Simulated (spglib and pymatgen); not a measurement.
Total pair distribution g(r) of the ideal crystal, all pairs weighted alike, broadened by a Gaussian of σ = 0.08 Å:

```
r (Å)  g(r)
-----  ----
1.6    0.00
1.7    0.02
1.8    0.33
1.9    1.64
2.0    2.10
2.1    0.70
2.2    0.29
2.3    0.44
2.4    0.85
2.5    1.74
2.6    1.57
2.7    1.23
2.8    1.62
2.9    1.89
3.0    0.98
3.1    0.64
3.2    1.05
3.3    1.68
3.4    1.38
3.5    0.57
3.6    0.22
3.7    0.51
3.8    1.08
3.9    1.21
4.0    1.08
4.1    0.70
4.2    0.51
4.3    0.56
4.4    1.06
4.5    1.18
4.6    1.37
4.7    1.37
4.8    1.24
4.9    1.01
5.0    0.80
5.1    0.89
5.2    0.98
5.3    1.16
5.4    1.17
5.5    0.88
5.6    0.66
5.7    0.67
5.8    0.86
5.9    0.96
6.0    0.81
```

Task: To which candidate does the pair distribution belong?
A. Pr2Ta2Cl2O7, C2/m (No. 12), a = 15.6305 Å, b = 3.9647 Å, c = 6.9742 Å, α = γ = 90.00°, β = 113.69°
B. PrB2ClO4, P-1 (No. 2), a = 4.2180 Å, b = 6.5656 Å, c = 8.0962 Å, α = 82.21°, β = 88.98°, γ = 72.11°
C. Ba2PrTaO6, C2/m (No. 12), a = 10.5462 Å, b = 6.0937 Å, c = 6.1571 Å, α = γ = 90.00°, β = 125.31°

Result: A, Pr2Ta2Cl2O7, C2/m (No. 12), a = 15.6305 Å, b = 3.9647 Å, c = 6.9742 Å, α = γ = 90.00°, β = 113.69°

Other candidates: PrB2ClO4, DFT-relaxed, Materials Project mp-556450; Ba2PrTaO6, DFT-relaxed, Materials Project mp-1205686.

The structure is the DFT-relaxed one (GGA, GGA+U or r2SCAN) of Materials Project entry mp-559702. By spglib and pymatgen, symprec 0.01 Å.
